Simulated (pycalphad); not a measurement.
**Effect of Ti content in Nb-Ti**

Source of the numbers: pycalphad with the COST 507 light-alloy database (1999); pressure 1 atm. These are 1990s assessments: newer ones move some temperatures and phases. Phase fractions are per mole of atoms. Kinetics are ignored, which matters at the lower temperatures.

```json
[
 {"alloy": "Nb-14.22Ti (wt.%)", "liquidus (°C)": "2255", "first solid": "bcc", "solidus (°C)": "2156", "phases at 1027 °C": "bcc 1.00"},
 {"alloy": "Nb-22.86Ti (wt.%)", "liquidus (°C)": "2155", "first solid": "bcc", "solidus (°C)": "2044", "phases at 1027 °C": "bcc 1.00"},
 {"alloy": "Nb-32.85Ti (wt.%)", "liquidus (°C)": "2058", "first solid": "bcc", "solidus (°C)": "1943", "phases at 1027 °C": "bcc 1.00"},
 {"alloy": "Nb-58.27Ti (wt.%)", "liquidus (°C)": "1849", "first solid": "bcc", "solidus (°C)": "1775", "phases at 1027 °C": "bcc 1.00"}
]
```
